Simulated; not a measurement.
**H_i (bond centre, by O) in Li5AuO4 (C2/m): charge-transition levels and formation energies**

Wanted: the transition levels of a hydrogen interstitial in Li5AuO4 (C2/m), from a cell of 80 host atoms with 1 H put in.

Calculated with an electronic-structure code; place-levels on HSE06 runs: charge-transition levels and formation energies with image-charge correction and potential alignment at the atomic sites.

## 1. The structure

The cell holds 81 atoms: 40 Li, 8 Au, 32 O and 1 H. Its edges and angles: a = 9.403 Å, b = 9.404 Å, c = 9.396 Å, α = 90.0°, β = 102.9°, γ = 90.0°. It derives from Li5AuO4 (space group C2/m). Nearest the centre at fractional (0.439, 0.682, 0.563): H81 at 0.00 Å, Li65 at 0.97 Å, O38 at 0.97 Å, Li24 at 1.98 Å, Li61 at 2.01 Å, O16 at 2.36 Å, O73 at 2.37 Å, Au71 at 2.43 Å.

As a file:

```xyz
81
Lattice="9.4027 0.0000 -0.0255 0.0000 9.4041 0.0000 -2.0756 0.0000 9.1636" Properties=species:S:1:pos:R:3 pbc="T T T"
Li   -0.5189    7.4521    2.2909
Li    1.8318    2.7501    2.2845
Li    0.0000    2.6571    0.0000
Li    2.3507    7.3591   -0.0064
Li    0.0000    6.7470    0.0000
Li    2.3507    2.0449   -0.0064
Li   -0.5189    1.9519    2.2909
Li    1.8318    6.6540    2.2845
Li    0.0000    0.0000    0.0000
Li    2.3507    4.7020   -0.0064
Au   -0.5189    4.7020    2.2909
Au    1.8318    0.0000    2.2845
O     0.9429    8.0179    1.1430
O     3.2936    3.3159    1.1366
O     0.3699    3.3159    3.4324
O     2.7206    8.0179    3.4260
O     0.9429    1.3861    1.1430
O     3.2936    6.0882    1.1366
O     0.3699    6.0882    3.4324
O     2.7206    1.3861    3.4260
Li   -1.5567    7.4521    6.8727
Li    0.7940    2.7501    6.8663
Li   -1.0378    2.6571    4.5818
Li    1.3129    7.3591    4.5754
Li   -1.0378    6.7470    4.5818
Li    1.3129    2.0449    4.5754
Li   -1.5567    1.9519    6.8727
Li    0.7940    6.6540    6.8663
Li   -1.0378    0.0000    4.5818
Li    1.3129    4.7020    4.5754
Au   -1.5567    4.7020    6.8727
Au    0.7940    0.0000    6.8663
O    -0.0949    8.0179    5.7248
O     2.2558    3.3159    5.7184
O    -0.6679    3.3159    8.0142
O     1.6828    8.0179    8.0078
O    -0.0949    1.3861    5.7248
O     2.2558    6.0882    5.7184
O    -0.6679    6.0882    8.0142
O     1.6828    1.3861    8.0078
Li    4.1824    7.4521    2.2782
Li    6.5331    2.7501    2.2718
Li    4.7013    2.6571   -0.0127
Li    7.0520    7.3591   -0.0191
Li    4.7013    6.7470   -0.0127
Li    7.0520    2.0449   -0.0191
Li    4.1824    1.9519    2.2782
Li    6.5331    6.6540    2.2718
Li    4.7013    0.0000   -0.0127
Li    7.0520    4.7020   -0.0191
Au    4.1824    4.7020    2.2782
Au    6.5331    0.0000    2.2718
O     5.6443    8.0179    1.1303
O     7.9950    3.3159    1.1239
O     5.0713    3.3159    3.4197
O     7.4219    8.0179    3.4133
O     5.6443    1.3861    1.1303
O     7.9950    6.0882    1.1239
O     5.0713    6.0882    3.4197
O     7.4219    1.3861    3.4133
Li    3.1446    7.4521    6.8599
Li    5.4953    2.7501    6.8536
Li    3.6635    2.6571    4.5691
Li    6.0142    7.3591    4.5627
Li    3.6635    6.7470    4.5691
Li    6.0142    2.0449    4.5627
Li    3.1446    1.9519    6.8599
Li    5.4953    6.6540    6.8536
Li    3.6635    0.0000    4.5691
Li    6.0142    4.7020    4.5627
Au    3.1446    4.7020    6.8599
Au    5.4953    0.0000    6.8536
O     4.6065    8.0179    5.7121
O     6.9572    3.3159    5.7057
O     4.0334    3.3159    8.0015
O     6.3841    8.0179    7.9951
O     4.6065    1.3861    5.7121
O     6.9572    6.0882    5.7057
O     4.0334    6.0882    8.0015
O     6.3841    1.3861    7.9951
H     2.9569    6.4196    5.1418
```

The host's dielectric constants go in as inputs: principal values (3.02, 4.18, 4.33) for the electrons alone, principal values (5.41, 8.74, 10.09) with the ions, from a response run on this crystal (DFPT, PBEsol) at that run's own cell.

The cell's shortest repeat is 9.4 Å.

## 2. The runs of each charge state

A transition level is the Fermi level at which two charge states cost the same, so each charge needs its own total energy, at its own relaxed structure.

Each atom starts 0.05 Å or so off its site in a random direction. Forces are taken at one point at (¼, ¼, ¼). The cell holds 1 electron more than the neutral one, with a uniform background that keeps it neutral on the whole.

One of the inputs; charge, spin and start change from state to state.

qm1.relax/input.yaml

```yaml
crystal:
  lattice:
    - [4.70134262, 0.0, -0.01274326]
    - [0.0, 9.40405317, 0.0]
    - [-1.03781253, 0.0, 4.58179354]
  atoms:
    - { symbol: Li, position: [0.0, 0.792435, 0.5] }
    - { symbol: Li, position: [0.5, 0.292435, 0.5] }
    - { symbol: Li, position: [0.0, 0.282546, 0.0] }
    - { symbol: Li, position: [0.5, 0.782546, 0.0] }
    - { symbol: Li, position: [0.0, 0.717454, 0.0] }
    - { symbol: Li, position: [0.5, 0.217454, 0.0] }
    - { symbol: Li, position: [0.0, 0.207565, 0.5] }
    - { symbol: Li, position: [0.5, 0.707565, 0.5] }
    - { symbol: Li, position: [0.0, 0.0, 0.0] }
    - { symbol: Li, position: [0.5, 0.5, 0.0] }
    - { symbol: Au, position: [0.0, 0.5, 0.5] }
    - { symbol: Au, position: [0.5, 0.0, 0.5] }
    - { symbol: O, position: [0.255797, 0.852602, 0.250181] }
    - { symbol: O, position: [0.755797, 0.352602, 0.250181] }
    - { symbol: O, position: [0.244203, 0.352602, 0.749819] }
    - { symbol: O, position: [0.744203, 0.852602, 0.749819] }
    - { symbol: O, position: [0.255797, 0.147398, 0.250181] }
    - { symbol: O, position: [0.755797, 0.647398, 0.250181] }
    - { symbol: O, position: [0.244203, 0.647398, 0.749819] }
    - { symbol: O, position: [0.744203, 0.147398, 0.749819] }
  supercell: [2, 1, 2]
  defects:
    - { interstitial: { symbol: H, position: [0.43861, 0.682642, 0.562336] } }
total_charge: -1
basis:
  ecutwfc: 420
  xc_grid: 2
hamiltonian:
  xc: pbesol
kpoints:
  mp_grid: { grid: [1, 1, 1], shift: [0.25, 0.25, 0.25] }
scf:
  occupations: { method: fixed }
  max_iter: 60
output:
  forces: true
  charged_corrections:
    epsilon: [[3.54, 0.0, 0.64], [0.0, 4.18, 0.0], [0.64, 0.0, 3.81]]
    static_epsilon: [[7.29, 0.0, 2.29], [0.0, 8.74, 0.0], [2.29, 0.0, 8.21]]
    defect_position: [0.438949, 0.682426, 0.562545]
relax:
  f_tol: 0.02
  max_steps: 60
  random_displacement: { amplitude: 0.05, seed: 5990 }
checkpoint:
  write: "../qm1.relax.run"
  compress: false
  write_wavefunctions: true
  write_every: 100000
```

On the command line:

```
$ dft run input.yaml --threads 10 --pin off --max-ram 56524MiB --backend cuda --events-out ev --progress --plain --runs-dir out
```

Exact exchange opens the gap and lessens the self-interaction that spreads bound carriers; this run is a single point that starts from the saved hybrid relaxation.

The run of this state that the levels use, under HSE06:

qm1.hybq/input.yaml

```yaml
crystal:
  checkpoint: "../qm1.hrelax.run"
  host: checkpoint
total_charge: -1
basis:
  ecutwfc: 420
  xc_grid: 2
hamiltonian:
  xc: hse06
kpoints:
  mp_grid: { grid: [1, 1, 1], shift: [0.25, 0.25, 0.25] }
scf:
  occupations: { method: fixed }
  max_iter: 60
output:
  forces: true
  charged_corrections:
    epsilon: [[3.54, 0.0, 0.64], [0.0, 4.18, 0.0], [0.64, 0.0, 3.81]]
    static_epsilon: [[7.29, 0.0, 2.29], [0.0, 8.74, 0.0], [2.29, 0.0, 8.21]]
    defect_position: [0.438949, 0.682426, 0.562545]
  eigenvalues: true
  eigenstates: { localisation: true }
  populations: true
checkpoint:
  read: "../qm1.hrelax.run"
  write: "../qm1.hybq.run"
  compress: false
  write_wavefunctions: false
  write_every: 100000
```

Relaxations under PBEsol at one point at (¼, ¼, ¼); times on 1 × NVIDIA H100 80GB HBM3 with 10 threads of AMD EPYC 7R13 (Zen 3), shared host:

| charge | moment (μB) | occupations | outcome | steps | largest displacement against the far atoms (Å) | time |
| --- | --- | --- | --- | --- | --- | --- |
| −1 | 0 | fixed | converged | 21 | 1.12 | 17 s |
| 0 | 1 | fixed | converged | 20 | 1.03 | 19 s |
| +1 | 0 | fixed | converged | 16 | 1.23 | 12 s |

Relaxations under HSE06 at the zone centre alone; times on 1 × NVIDIA H100 80GB HBM3 with 10 threads of AMD EPYC 7R13 (Zen 3), shared host:

| charge | moment (μB) | occupations | outcome | steps | largest displacement against the far atoms (Å) | time |
| --- | --- | --- | --- | --- | --- | --- |
| −1 | 0 | fixed | converged | 6 | 1.11 | 17 s |
| 0 | 1 | fixed | converged | 7 | 0.99 | 30 s |
| +1 | 0 | fixed | converged | 8 | 1.12 | 22 s |

Single points under HSE06 at one point at (¼, ¼, ¼); times on 1 × NVIDIA H100 80GB HBM3 with 10 threads of AMD EPYC 7R13 (Zen 3), shared host:

| charge | moment (μB) | occupations | outcome | time |
| --- | --- | --- | --- | --- |
| −1 | 0 | fixed | converged | 7.6 s |
| 0 | 1 | fixed | converged | 22 s |
| +1 | 0 | fixed | converged | 7.7 s |

Distances (Å) from H81 to the nearest atoms after relaxation with HSE06:

| charge | moment (μB) | 1. | 2. | 3. | 4. | 5. | 6. |
| --- | --- | --- | --- | --- | --- | --- | --- |
| −1 | 0 | O 0.99 | Au 1.79 | Li 2.02 | Li 2.07 | Li 2.17 | Li 2.18 |
| 0 | 1 | O 0.96 | Li 1.90 | Li 2.00 | Au 2.21 | O 2.25 | Li 2.44 |
| +1 | 0 | O 0.97 | Li 1.85 | Li 2.00 | O 2.08 | Li 2.10 | Au 2.54 |

## 3. place-levels, HSE06

A charged cell interacts with its images and the background, and its potential has another zero than the host's. place-levels removes the first by a point-charge model, screened by the static dielectric constant since the ions have relaxed around the charge, and the second by comparing potentials at atoms far from the defect.

The host is a run of the defect-free crystal in the same cutoffs, grids and k-points, so that basis and sampling errors cancel in part in the differences. The host is run in a cell of 20 atoms on a matching mesh. Its band edges are searched through the zone by a band path, so the gap is smaller than, or equal to, that on the mesh. Chemical potentials are energies per atom of H (H2 molecule), run with the same functional and cutoff.

levels.hybq.yaml

```yaml
host:
  run: host.hybq.run
states: [qm1.hybq.run, q0_M1.hybq.run, qp1.hybq.run]
geometry_from:
  qm1.hybq.run: qm1.hrelax.run
  q0_M1.hybq.run: q0_M1.hrelax.run
  qp1.hybq.run: qp1.hrelax.run
  host.hybq.run: host.hrelax.run
chemical_potentials:
  H:
    energy: -15.897708
    dataset: "<sha256 of the dataset>"
```

On the command line:

```
$ dft place-levels levels.hybq.yaml -- --threads 10 --pin off --max-ram 56524MiB
```

Numbers of over 12 decimals in the logs are rounded to 6 here.

What it wrote:

```text
[... repeated set-up lines and file paths are left out, and long positions are rounded to six places ...]
(+1/0) 2.444 eV above the valence edge, 1.475 eV under the conduction edge
(0/-1) 2.758 eV above the valence edge, 1.161 eV under the conduction edge
formation energy of charge +1: -1.724 eV with the Fermi level at the valence edge
formation energy of charge 0: +0.720 eV with the Fermi level at the valence edge
formation energy of charge -1: +3.479 eV with the Fermi level at the valence edge
  edges by hse06, gap 3.919 eV; the host is sampled to repeats of 13.29 Å
  the defect's cells are sampled to repeats of 13.29 Å, like sampling
  charge +1: -131623.4191 eV with its correction of +0.326 eV, at epsilon [[7.29, 0, 2.29], [0, 8.74, 0], [2.29, 0, 8.21]], aligned at sites: +0.0161 eV, mean over 42 atomic sites at or beyond 4.70 Å from the defect at [0.4389, 0.6824, 0.5625], with -0.000486 [...]
  charge 0: +0.000 eV for its dipole among its images, +0.010 omitted
  charge -1: -131609.5126 eV with its correction of +0.176 eV, at epsilon [[7.29, 0, 2.29], [0, 8.74, 0], [2.29, 0, 8.21]], aligned at sites: +0.1061 eV, mean over 42 atomic sites at or beyond 4.70 Å from the defect at [0.4389, 0.6824, 0.5625], with -0.003389 [...]
  of the host: (host) hybrid's levels can ripple along a path where its exchange mesh is coarse, and an extremum then takes the crest, of which none of its warnings tells: converge the edges in the exchange mesh (kpoints.mp_grid)
  of states[2] (qp1.hybq.run): how wide its charge is, is not read beside other atoms or cores, and a band state would take no correction. [...]
  of states[1] (q0_M1.hybq.run): its displacements don't fall off away from the defect: farther atoms stand 0.043 Å off the host's places. [...]
  of states[0] (qm1.hybq.run): how wide its charge is, is not read beside other atoms or cores, and a band state would take no correction. [...]
```

It took 0.2 s on 10 threads of AMD EPYC 7R13 (Zen 3), shared host.

Levels between the charges placed, in eV above the valence top:

|  | gap (eV) | (+1/0) | (0/−1) |
| --- | --- | --- | --- |
| HSE06 | 3.92 | 2.44 | 2.76 |

Corrections by state:

| charge | moment (μB) | image terms and alignment (eV) | band filling (eV) | ε used | over the lowest of its charge, as the program ranks them, band filling apart (eV) |
| --- | --- | --- | --- | --- | --- |
| +1 | 0.0 | 0.326 | - | principal values (5.41, 8.74, 10.09) | 0.000 |
| 0 | 1.0 | 0.000 | - | - | 0.000 |
| −1 | 0.0 | 0.176 | - | principal values (5.41, 8.74, 10.09) | 0.000 |

From the program's caveats on the states, each cut to its opening words:

- charge +1, −1: how wide its charge is, is not read beside other atoms or cores, and a band state would take no correction
- charge +1: its displacements don't fall off away from the defect: farther atoms stand 0.031 Å off the host's places
- charge 0 (1 μB): its displacements don't fall off away from the defect: farther atoms stand 0.043 Å off the host's places
- charge 0 (1 μB): flagged: stability check not made
- charge −1: its alignment with the host at atomic sites is doubtful: the mean over the far sites moves by -0.0593 eV from their farther parts to their nearer, more than [...]
- charge −1: the far atoms show a dipole or second moment of the defect's charge, for which the correction takes or leaves out 0.094 eV: further moments aren't read, and [...]
- charge −1: its displacements don't fall off away from the defect: farther atoms stand 0.068 Å off the host's places

Chemical potentials of the elements' reference phases, run alike. Formation energy by charge state (elemental references; gap 3.92 eV):

| charge | at valence top (eV) | at conduction bottom (eV) | correction included (eV) |
| --- | --- | --- | --- |
| +1 | -1.72 | 2.19 | 0.33 |
| 0 | 0.72 | 0.72 | 0.00 |
| −1 | 3.48 | -0.44 | 0.18 |

Fermi level (eV), lowest formation energy (eV) and a bar from the least value:
```
     0.00      -1.72 
     0.36      -1.37 ####
     0.71      -1.01 #########
     1.07      -0.66 #############
     1.42      -0.30 #################
     1.78       0.06 ######################
     2.14       0.42 ##########################
     2.49       0.72 ##############################
     2.85       0.63 #############################
     3.21       0.27 ########################
     3.56      -0.08 ####################
     3.92      -0.44 ################
```

Transition levels lie at 2.44 eV (+1/0) and 2.76 eV (0/−1) above the valence top. The formation energy turns negative for some Fermi levels (elemental references), which would push the Fermi level away from there.

## 4. Results

```yaml
gap_of_the_host: 3.92 eV (HSE06)
level_plus_1_over_0: 2.44 eV above the valence top
level_0_minus_1: 2.76 eV above the valence top
lowest_of_the_charges_placed_just_above_the_valence_top_0p02_ev: +1
lowest_of_the_charges_placed_just_below_the_conduction_bottom_0p02_ev: −1
lowest_formation_energy_at_mid_gap_of_the_charges_run_elemental_references: 0.24 eV
```

Of the charges placed (−1, 0 and +1), the lowest changes at 2.44 eV (+1/0) and 2.76 eV (0/−1) above the valence top, in a gap of 3.92 eV. Charges above +1 and below −1 were not placed, so these runs say nothing of levels that involve them. States placed: +1 at 0 μB; 0 at 1 μB; −1 at 0 μB. Other spin states or structures, where not listed, weren't placed. At charge −1, 0 and +1 the atom put in ends up to 1.1 Å from its starting place, so the name tells the start alone and the levels can join different sites. H is taken at its element; compounds, which aren't counted here, bound the chemical potentials and would shift these formation energies. The program doubts the alignment of potentials for at least one state, a sign that the cell is small. Keep in mind: one k-point off the zone centre stands for the whole zone; where a gas molecule sets a chemical potential or the host's formation energy, its binding is uncorrected; spin–orbit coupling, which can matter with heavy atoms, is left out.

[Logs are printed without paths, hosts, clocks, repeated set-up lines and the standing remarks that a program may print on its own settings, such as how far it seeks lower states.]

[Hosts, paths, dates, database ids (printed as entryN), source tags and the programs' standing remarks are cut or masked in the printed files.]

[Where a table of states has a column of steps, it counts the stored structures, which are thinned; the runs took as many ionic steps or more.]

[A defect's name tells the site on which it was built; relaxed atoms can leave that site.]

[For some hosts the program warned that the k-mesh of the response run may be too coarse for force constants and the static dielectric constant; such warnings are not shown here.]
